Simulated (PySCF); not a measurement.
Gas-phase reaction: 2 CH₃CF₃ ⇌ CH₂FCF₃ + F₂ + C₂H₄

Energies from PySCF (xtb for GFN2), thermal terms from the rigid-rotor harmonic-oscillator model, ideal gas at 1 bar. † marks an energy on the PBE0/def2-TZVP geometry and frequencies; other levels use their own. CCSD(T) freezes the core. 6-31G* has spherical d functions here. All species are closed-shell singlets. B3LYP is the form with VWN-RPA correlation. CCSD(T) isn't extrapolated to the basis-set limit.

```
level                ΔH°(298 K), kJ
-------------------  --------------
B3LYP/6-31G*                    659
B3LYP/def2-TZVP†                634
BLYP/def2-TZVP†                   ?
CCSD(T)/def2-SVP†               665
CCSD(T)/def2-TZVPP†               ?
GFN2-xTB                        584
PBE/def2-SVP                      ?
PBE/def2-TZVP†                  632
LDA/def2-TZVP†                    ?
ωB97M-V/def2-TZVP†              664
ωB97X-V/def2-TZVP†              669
```

Task: Some entries are withheld; supply them.

Result: 
- BLYP/def2-TZVP†, ΔH°(298 K), kJ: 593
- CCSD(T)/def2-TZVPP†, ΔH°(298 K), kJ: 649
- PBE/def2-SVP, ΔH°(298 K), kJ: 666
- LDA/def2-TZVP†, ΔH°(298 K), kJ: 714
